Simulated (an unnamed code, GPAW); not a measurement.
## Screening of a field by 1T-PdSeTe under Al2STe, AA

Wanted: the out-of-plane polarisability of 1T-PdSeTe under Al2STe, AA.

Main program and level: GPAW 26.7.0 and the unnamed code; unnamed-code plane waves; layer without images along its normal, relaxation of atoms and in-plane cell, with D3(BJ) dispersion; PAW set soft_1, in the first sound run; inputs show where later runs differ.

### Step 1. Set-up

The cell holds 7 atoms: 2 Te, 1 Pd, 1 Se, 2 Al and 1 S. Cell: a = 3.855 Å, b = 3.855 Å, c = 26.082 Å, α = 90.0°, β = 90.0°, γ = 120.0°. Regions: layer 1: 1T-PdSeTe, 3 atoms (1 Te, 1 Pd and 1 Se); layer 2: Al2STe, 4 atoms (1 Te, 2 Al and 1 S). Vacuum lies along c.

### Step 2. Relaxing the atoms

The atoms are relaxed first, since the surface dipole, and with it the work function, follows the positions of the outer layers.

input.yaml reads:

```yaml
crystal:
  lattice:
    - [3.8549, 0.0, 0.0]
    - [-1.92745, 3.338441329, 0.0]
    - [0.0, 0.0, 26.0818050497]
  atoms:
    - { symbol: Te, position: [0.6666666667, 0.3333333333, 0.306727237] }
    - { symbol: Pd, position: [0.0, 0.0, 0.361080357] }
    - { symbol: Se, position: [0.3333333333, 0.6666666667, 0.4010673228] }
    - { symbol: Te, position: [0.3333333333, 0.6666666667, 0.5237582176] }
    - { symbol: Al, position: [0.0, 0.0, 0.577644273] }
    - { symbol: Al, position: [0.0, 0.0, 0.6704292623] }
    - { symbol: S, position: [0.3333333333, 0.6666666667, 0.693272763] }
  periodic: [true, true, false]
kpoints:
  mp_grid: { grid: [9, 9, 1] }
hamiltonian:
  xc: pbe
  dispersion: d3bj
  pseudopotentials: { kind: paw, paw: { folder: soft_1 } }
scf:
  occupations: { method: fermi_dirac, width: 0.05 }
relax:
  f_tol: 0.01
  max_steps: 90
  cell: {}
```

Run with:

```
$ dft run input.yaml --threads 4 --pin off --max-ram 8192MiB --backend cpu --events-out ev --progress --plain --runs-dir out
```

Numbers of over 12 decimals in the logs are rounded to 6 here.

The program printed:

```text
Warning: crystal.periodic: the lattice vector that does not repeat stood 0.000° off the slab's normal, 26.082 Å along it as the deck builds it. The run solves the slab on a vector along the normal, 43.964 Å long, with every atom where it was (on the deck's vector they left 16.00 Å outside them, and the widest stretch free of ions among them is 3.20 Å). A fractional position that the run reports is one of the run's ce [...]
crystal.periodic: the lattice vector that does not repeat stood 0.000° off the slab's normal, 26.082 Å along it as the deck builds it. The run solves the slab on a vector along the normal, 43.964 Å long, with every atom where it was (on the deck's vector they left 16.00 Å outside them, and the widest stretch free of ions among them is 3.20 Å). A fractional position that the run reports is one of the run's cell, which [...]
Engine: dft, aarch64-unknown-linux-gnu
Pseudopotentials: kind: paw
Pseudopotential: Te, paw, valence charge 16, recommended cutoff 420 eV (normal), soft_1/Te.paw
Pseudopotential: Pd, paw, valence charge 18, recommended cutoff 420 eV (normal), soft_1/Pd.paw
Pseudopotential: Se, paw, valence charge 16, recommended cutoff 420 eV (normal), soft_1/Se.paw
Pseudopotential: Al, paw, valence charge 3, recommended cutoff 420 eV (normal), soft_1/Al.paw
Pseudopotential: S, paw, valence charge 6, recommended cutoff 420 eV (normal), soft_1/S.paw
Functional definition: PBE
  parameter kappa = 0.804
  parameter beta = 0.066725
  exchange = pbe_x(kappa = kappa, mu = beta*pi^2/3)
  correlation = pbe_c(beta = beta)
Crystal: 7 atoms, lattice volume = 565.783 Å³
Basis set: ecut = 420 eV, 11091 PW (Γ), exchange–correlation on 54×54×600 points (8 copies of the dense FFT grid, shifted against one another)
Bands: 47, of which v1, the nominal top of the filled ones, is band 39 counted from 1 (38 counted from 0)
Symmetry: 6 space group operations
Space group: P3m1 (ITA 156), of the structure as read, at distance tolerance 8.3e-5 Å
k-points: 12 of 81 (time reversal used)
Non-local potential: Te, projectors of the file, l = 0: 2, l = 1: 2, l = 2: 2, l = 3: 1
Non-local potential: Pd, projectors of the file, l = 0: 2, l = 1: 2, l = 2: 2, l = 3: 1
Non-local potential: Se, projectors of the file, l = 0: 2, l = 1: 2, l = 2: 3, l = 3: 1
Non-local potential: Al, projectors of the file, l = 0: 2, l = 1: 2, l = 2: 1
Non-local potential: S, projectors of the file, l = 0: 2, l = 1: 2, l = 2: 1
PAW form: soft (Blöchl's): semilocal exchange-correlation on the pseudo side does not see the compensation charge
PAW one-centre angular grid: Te, 590 points (default); XC on 64 Gauss nodes
PAW one-centre angular grid: Pd, 590 points (default); XC on 64 Gauss nodes
PAW one-centre angular grid: Se, 590 points (default); XC on 64 Gauss nodes
PAW one-centre angular grid: Al, 110 points (default); XC on 64 Gauss nodes
PAW one-centre angular grid: S, 110 points (default); XC on 64 Gauss nodes
Initial density: superposition of atomic densities (neutral atoms: chi_scale 0, normalization atom)
Initial wavefunctions: pseudopotential atomic-orbital guess
Functional: x = pbe(κ = 0.804, μ = 0.219515), c = pbe(β = 0.066725)
SCF iter   1: F=—  HF=-28388.078593 eV  |F-HF|=—  |Δ(HF+E_count)|=         —  Δρ=6.42e-2  dr2=6.76e1  ethr=3.10e-3  ⟨swp⟩=17.1  Hψ=3767  notcnv=0  defer=4
preconditioner: auto → LDOS  [metal: Δε(μ)=0.030 eV  Ē_g=7.986 eV  σ=0.050 eV  W_gap=0.15  n_scr=68 (ndim 8)  ℏωp=9.9 eV  f_vac=0.680  D(μ)=5.60/eV (n_scr^D=18)  β→1.0]
SCF iter   2: F=—  HF=-28384.641122 eV  |F-HF|=—  |Δ(HF+E_count)|=    3.44e0  Δρ=2.56e-2  dr2=4.49e1  ethr=3.10e-3  ⟨swp⟩=4.7  Hψ=1523  notcnv=0  defer=16
SCF iter   3: F=—  HF=-28383.711171 eV  |F-HF|=—  |Δ(HF+E_count)|=   9.30e-1  Δρ=1.29e-2  dr2=1.59e0  ethr=3.10e-3  ⟨swp⟩=4.0  Hψ=1497  notcnv=0  defer=19
SCF iter   4: F=—  HF=-28383.498671 eV  |F-HF|=—  |Δ(HF+E_count)|=   2.12e-1  Δρ=3.33e-3  dr2=2.44e-1  ethr=2.04e-3  ⟨swp⟩=3.8  Hψ=1117  notcnv=0  defer=13
SCF iter   5: F=—  HF=-28383.464095 eV  |F-HF|=—  |Δ(HF+E_count)|=   3.46e-2  Δρ=1.07e-3  dr2=2.34e-2  ethr=3.13e-4  ⟨swp⟩=4.2  Hψ=1159  notcnv=0  defer=13
SCF iter   6: F=—  HF=-28383.463805 eV  |F-HF|=—  |Δ(HF+E_count)|=   2.90e-4  Δρ=4.16e-4  dr2=5.04e-3  ethr=3.00e-5  ⟨swp⟩=2.9  Hψ=973  notcnv=0  defer=13
SCF iter   7: F=—  HF=-28383.463934 eV  |F-HF|=—  |Δ(HF+E_count)|=   1.28e-4  Δρ=1.92e-4  dr2=1.97e-3  ethr=6.47e-6  ⟨swp⟩=2.7  Hψ=807  notcnv=0  defer=13
SCF iter   8: F=—  HF=-28383.464004 eV  |F-HF|=—  |Δ(HF+E_count)|=   7.08e-5  Δρ=8.48e-5  dr2=3.82e-4  ethr=2.53e-6  ⟨swp⟩=1.8  Hψ=613  notcnv=0  defer=13
SCF iter   9: F=—  HF=-28383.464058 eV  |F-HF|=—  |Δ(HF+E_count)|=   5.34e-5  Δρ=4.68e-5  dr2=7.25e-5  ethr=4.90e-7  ⟨swp⟩=2.5  Hψ=765  notcnv=0  defer=13
SCF iter  10: F=—  HF=-28383.463983 eV  |F-HF|=—  |Δ(HF+E_count)|=   7.50e-5  Δρ=1.43e-5  dr2=7.74e-6  ethr=9.29e-8  ⟨swp⟩=2.3  Hψ=782  notcnv=0  defer=13
SCF iter  11: F=—  HF=-28383.463983 eV  |F-HF|=—  |Δ(HF+E_count)|=   5.21e-7  Δρ=4.99e-6  dr2=2.55e-7  ethr=9.92e-9  ⟨swp⟩=2.6  Hψ=806  notcnv=0  defer=13
SCF iter  12: F=-28383.463983 eV  HF=-28383.463983 eV  |F-HF|=8.98e-9  |Δ(HF+E_count)|=   1.13e-7  Δρ=2.20e-6  dr2=4.89e-8  ethr=1.28e-10  ⟨swp⟩=7.3  Hψ=2664  notcnv=0
SCF 1 converged in 12 iterations: F = -28383.463983 eV  dr2 = 4.89e-8
  greatest PAW one-centre occupation: 1.000 electrons in one spin orbital (limit 2), on the Se atom at site 2 (counted from 0), in its partial waves of l = 2
relax step   1: F+E_penalty+E_count = -28383.46398335 eV  Δ(F+E_penalty+E_count) = +0.000e0 eV  max|allowed force component| = 1.485e0 eV/Å  Δτ_max = 0.0000 Å  P = +5.583 N/m  Ω = 565.783 Å³  fix = [c, alpha, beta]  reactions: c +0.000 N/m  (12 SCF iters, dr2 threshold 1.00e-7 eV, accepted)
Crystal: 7 atoms, lattice volume = 569.025 Å³
Basis set: ecut = 420 eV, 11235 PW (Γ), exchange–correlation on 54×54×600 points (8 copies of the dense FFT grid, shifted against one another)
Initial density: handed on by an earlier stage of this run
Initial wavefunctions: those handed on with the density
iter 1 solved again at ethr=4.87e-4 eV; its pass at ethr=3.10e-3 eV (dr2=3.80e-1 eV) is discarded
SCF iter   1: F=—  HF=-28383.905723 eV  |F-HF|=—  |Δ(HF+E_count)|=         —  Δρ=6.02e-3  dr2=3.77e-1  ethr=4.87e-4  ⟨swp⟩=3.1  Hψ=3537  notcnv=0
preconditioner: auto → LDOS  [insulator: Δε(μ)=0.114 eV  Ē_g=8.053 eV  σ=0.050 eV  W_gap=0.50  n_scr=68 (ndim 8)  ℏωp=9.8 eV  f_vac=0.676  D(μ)=1.67/eV (n_scr^D=10)  ε∞_Penn≈2.5  β→1.0]
[...]
SCF iter   5: F=—  HF=-28384.001648 eV  |F-HF|=—  |Δ(HF+E_count)|=   3.83e-4  Δρ=1.13e-4  dr2=2.29e-4  ethr=5.94e-6  ⟨swp⟩=3.1  Hψ=906  notcnv=0  defer=17
SCF iter   6: F=—  HF=-28384.001588 eV  |F-HF|=—  |Δ(HF+E_count)|=   5.99e-5  Δρ=4.02e-5  dr2=4.17e-5  ethr=2.94e-7  ⟨swp⟩=2.9  Hψ=1113  notcnv=0  defer=17
SCF iter   7: F=—  HF=-28384.001587 eV  |F-HF|=—  |Δ(HF+E_count)|=   1.38e-6  Δρ=1.48e-5  dr2=5.31e-6  ethr=5.35e-8  ⟨swp⟩=2.6  Hψ=884  notcnv=0  defer=17
SCF iter   8: F=-28384.001586 eV  HF=-28384.001586 eV  |F-HF|=4.33e-7  |Δ(HF+E_count)|=   2.81e-7  Δρ=7.82e-6  dr2=6.43e-7  ethr=8.97e-10  ⟨swp⟩=5.5  Hψ=2927  notcnv=0
SCF 3 converged in 8 iterations: F = -28384.001586 eV  dr2 = 6.43e-7
relax step   3: F+E_penalty+E_count = -28384.00158582 eV  Δ(F+E_penalty+E_count) = -1.486e-1 eV  max|allowed force component| = 1.879e-1 eV/Å  Δτ_max = 0.1944 Å  P = -0.979 N/m  Ω = 568.774 Å³  energy of the carried Pulay correction = -1.514e-4 eV  fix = [c, alpha, beta]  reactions: c -0.000 N/m  (8 SCF iters, dr2 threshold 7.00e-7 eV, accepted)
[...]
relax step   4: F+E_penalty+E_count = -28384.05535390 eV  Δ(F+E_penalty+E_count) = -5.377e-2 eV  max|allowed force component| = 1.285e-1 eV/Å  Δτ_max = 0.1814 Å  P = -0.996 N/m  Ω = 561.559 Å³  energy of the carried Pulay correction = +2.153e-4 eV  fix = [c, alpha, beta]  reactions: c -0.000 N/m  (9 SCF iters, dr2 threshold 7.00e-7 eV, accepted)
[...]
relax step   5: F+E_penalty+E_count = -28384.06273369 eV  Δ(F+E_penalty+E_count) = -7.380e-3 eV  max|allowed force component| = 8.917e-2 eV/Å  Δτ_max = 0.0558 Å  P = -0.428 N/m  Ω = 557.300 Å³  energy of the carried Pulay correction = +4.340e-4 eV  fix = [c, alpha, beta]  reactions: c -0.000 N/m  (8 SCF iters, dr2 threshold 7.00e-7 eV, accepted)
[...]
relax step   6: F+E_penalty+E_count = -28384.06402143 eV  Δ(F+E_penalty+E_count) = -1.288e-3 eV  max|allowed force component| = 2.756e-2 eV/Å  Δτ_max = 0.0235 Å  P = -0.046 N/m  Ω = 555.409 Å³  energy of the carried Pulay correction = +5.317e-4 eV  fix = [c, alpha, beta]  reactions: c -0.000 N/m  (7 SCF iters, dr2 threshold 4.97e-7 eV, accepted)
[...]
relax step   7: F+E_penalty+E_count = -28384.06411563 eV  Δ(F+E_penalty+E_count) = -9.420e-5 eV  max|allowed force component| = 1.900e-3 eV/Å  Δτ_max = 0.0039 Å  P = +0.002 N/m  Ω = 554.887 Å³  energy of the carried Pulay correction = +5.587e-4 eV  fix = [c, alpha, beta]  reactions: c +0.000 N/m  (6 SCF iters, dr2 threshold 4.75e-8 eV, accepted)
Initial wavefunctions: pseudopotential atomic-orbital guess (no wavefunctions were taken with the density)
iter 1 solved again at ethr=1.97e-6 eV; its pass at ethr=3.10e-3 eV (dr2=1.53e-3 eV) is discarded
SCF iter   1: F=—  HF=-28384.063655 eV  |F-HF|=—  |Δ(HF+E_count)|=         —  Δρ=1.32e-5  dr2=3.05e-7  ethr=1.97e-6  ⟨swp⟩=5.5  Hψ=5881  notcnv=0
eigensolver tolerance schedule: the retry pair's looser diagonalisation over-reported the residual by 5019.03 of it (diagonalisation noise at an unbounded share of the residual, at the tolerance the schedule requests for it); recorded, not acted on — ethr = c·dr2/N_el stays at c = 1.0e-1
preconditioner: auto → LDOS  [insulator: Δε(μ)=0.353 eV  Ē_g=8.054 eV  σ=0.050 eV  W_gap=0.93  n_scr=68 (ndim 8)  ℏωp=10.0 eV  f_vac=0.659  D(μ)=0.16/eV (n_scr^D=2)  ε∞_Penn≈2.5  β→1.0]
SCF iter   2: F=—  HF=-28384.063608 eV  |F-HF|=—  |Δ(HF+E_count)|=   4.78e-5  Δρ=7.24e-6  dr2=6.03e-7  ethr=3.92e-10  ⟨swp⟩=5.5  Hψ=1958  notcnv=0
SCF iter   3: F=—  HF=-28384.063607 eV  |F-HF|=—  |Δ(HF+E_count)|=   1.10e-7  Δρ=2.71e-6  dr2=2.70e-7  ethr=3.92e-10  ⟨swp⟩=4.2  Hψ=1461  notcnv=0
SCF iter   4: F=—  HF=-28384.063607 eV  |F-HF|=—  |Δ(HF+E_count)|=   4.22e-8  Δρ=7.80e-7  dr2=7.42e-9  ethr=3.47e-10  ⟨swp⟩=2.2  Hψ=723  notcnv=0
SCF iter   5: F=—  HF=-28384.063607 eV  |F-HF|=—  |Δ(HF+E_count)|=  8.91e-10  Δρ=2.73e-7  dr2=1.13e-9  ethr=9.51e-12  ⟨swp⟩=3.8  Hψ=1360  notcnv=0
SCF iter   6: F=—  HF=-28384.063607 eV  |F-HF|=—  |Δ(HF+E_count)|=   1.03e-9  Δρ=1.03e-7  dr2=3.27e-10  ethr=1.44e-12  ⟨swp⟩=3.2  Hψ=1030  notcnv=0
SCF iter   7: F=—  HF=-28384.063607 eV  |F-HF|=—  |Δ(HF+E_count)|=  2.91e-11  Δρ=3.10e-8  dr2=4.84e-11  ethr=1.00e-12  ⟨swp⟩=2.2  Hψ=661  notcnv=0
SCF iter   8: F=-28384.063607 eV  HF=-28384.063607 eV  |F-HF|=1.82e-10  |Δ(HF+E_count)|=  4.00e-11  Δρ=1.72e-8  dr2=1.22e-11  ethr=1.00e-12  ⟨swp⟩=9.4  Hψ=3245  notcnv=0
SCF 8 converged in 8 iterations: F = -28384.063607 eV  dr2 = 1.22e-11
relax step   8: F+E_penalty+E_count = -28384.06360735 eV  Δ(F+E_penalty+E_count) = +5.083e-4 eV  max|allowed force component| = 1.942e-3 eV/Å  Δτ_max = 0.0000 Å  P = -0.001 N/m  Ω = 554.887 Å³  fix = [c, alpha, beta]  reactions: c -0.000 N/m  stress off target by 6.17e-4 N/m on what of the cell is left free  SCF on the basis re-selected at this cell (its energy is not comparable with the rows above)  (8 SCF iters)
basis re-selected at this cell: Δ(F+E_penalty+E_count) = +5.083e-4 eV, ΔP = -0.002 N/m vs the last step (what re-selecting the basis moved, of the pressure what is left beyond the Pulay correction that the steps carried, after the strain that the cell walked since its last selection, with what the two solves' SCF thresholds leave and, on support functions, any second-order correction that the steps lacked; it is no m [...]
SCF converged after 8 iterations
Free energy (F): -28384.063607 eV
Harris-Foulkes:  -28384.063607 eV  (|F-HF|=1.82e-10)
Internal energy: -28384.061430 eV  (E = F + TS)
E sigma→0 (E₀):  -28384.062519 eV
Entropy (-TS):   -0.002177 eV (-0.311 meV/atom)
Fermi energy:    -4.607103 eV
--- Per-component energies (eV) ---
  E_band       = -2263.344827
  E_kinetic    = 1051.729188
  E_local      = -317850.447575  (includes V_loc(G=0)·N_el)
  E_nonlocal   = 202.840098
  E_hartree    = 158182.847412
  E_xc         = -631.278129
  E_vxc        = -608.313188  (∫ρ·V_xc dr)
  E_paw        = -16831.436690  (= ΣΔE_a)
  E_vpaw       = -1424.849391  (= ΣTr[D̂ρ^β])
  E_aug_tail   = 0.000025  (compensation charges beyond the density's cutoff)
  E_ewald      = 147493.756700
  E_disp       = -2.072461  (pairwise vdW)
  E_smearing   = -0.002177  (= −TS)
  E_closure    = 0.000000  (closes the sum)
  Σ components = -28384.063607   (vs F -28384.063607, Δ=0.00e0)
--- Forces (eV/Å), atoms counted from 1 ---
  atom   1  Te     0.00000000    -0.00000000    -0.00024966
  atom   2  Pd    -0.00000000     0.00000000    -0.00062018
  atom   3  Se     0.00000000     0.00000000    -0.00022955
  atom   4  Te     0.00000000    -0.00000000    -0.00051344
  atom   5  Al     0.00000000     0.00000000     0.00107458
  atom   6  Al     0.00000000     0.00000000     0.00194157
  atom   7  S     -0.00000000    -0.00000000    -0.00140329
  max |Σ_I F_I| component: 2.34e-8 eV/Å
--- 2D stress c σ (N/m, compression-positive) ---
       -0.000617      -0.000000      -0.000000
       -0.000000      -0.000617      -0.000000
       -0.000000      -0.000000      -0.000000
  P = ½ c Tr σ = -0.0006 N/m
--- Relaxed structure (7 steps of the walk, 7 accepted, 1 SCFs on fresh bases) ---
  F+E_penalty+E_count = -28384.06360735 eV   max|allowed force component| = 1.942e-3 eV/Å   (the final SCF, on the basis selected at the relaxed cell)
  cell:  # Å, volume = 554.8867 Å³
    - [3.817598, 0, 0]
    - [-1.908799, 3.306137, 0]
    - [0, 0, 43.963610]
  atoms:
    - { symbol: Te, position: [0.666667, 0.333333, 0.170004] }
    - { symbol: Pd, position: [-1.3517281205705696e-17, -1.3216940769962554e-17, 0.203076] }
    - { symbol: Se, position: [0.333333, 0.666667, 0.232513] }
    - { symbol: Te, position: [0.333333, 0.666667, 0.314216] }
    - { symbol: Al, position: [1.1399802681495967e-17, -1.3216940769962571e-17, 0.346314] }
    - { symbol: Al, position: [1.6771385242480265e-17, -1.3216940769962568e-17, 0.404541] }
    - { symbol: S, position: [0.333333, 0.666667, 0.425901] }
```

The job ended after 75 s (4 threads of Arm Neoverse V1, shared host; peak memory 0.96 GiB).

The steps of the relaxation:

```csv
step,energy less that of the first step (eV),largest force component (eV/Å),volume (Å³)
1,0.0000,1.4845,565.78
2,-0.3890,0.7188,569.02
3,-0.5376,0.1879,568.77
4,-0.5914,0.1285,561.56
5,-0.5988,0.0892,557.30
6,-0.6000,0.0276,555.41
7,-0.6001,0.0019,554.89
8*,-0.5996,0.0019,554.89
```

Relaxation steps marked * repeat the geometry before them on a plane-wave basis chosen anew for their cell, so energy and pressure can jump there.

The run keeps the 6 symmetry operations that it works with, so distortions that break them were not tested.

```csv
cell as run,before,after,change
a (Å),3.855,3.818,-1.0 %
b (Å),3.855,3.818,-1.0 %
```

The atoms that moved most (Å, along periodic axes as changes of fractional coordinates times the final cell, across vacuum about the mean position):

```csv
atom,dx,dy,dz,length
S7,0.000,0.000,0.642,0.642
Te1,0.000,0.000,-0.526,0.526
Pd2,0.000,0.000,-0.490,0.490
Al6,0.000,0.000,0.299,0.299
Se3,0.000,0.000,-0.238,0.238
Al5,0.000,0.000,0.159,0.159
Te4,0.000,0.000,0.153,0.153
```

Numbers from this step:

```yaml
free_energy: -28384.0636 eV
smearing_term_ts: 0.002177 eV
gap_by_band_count: 0.3529 eV
symmetry_operations: 6
```

The relaxation lowered the energy of the cell by 0.600 eV.

(Continued in part 2 of 2.)

[Logs are printed without paths, hosts, clocks, repeated set-up lines and the standing remarks that a program may print on its own settings, such as how far it seeks lower states.]

[Hosts, paths, dates, database ids (printed as entryN), source tags and the programs' standing remarks are cut or masked in the printed files.]
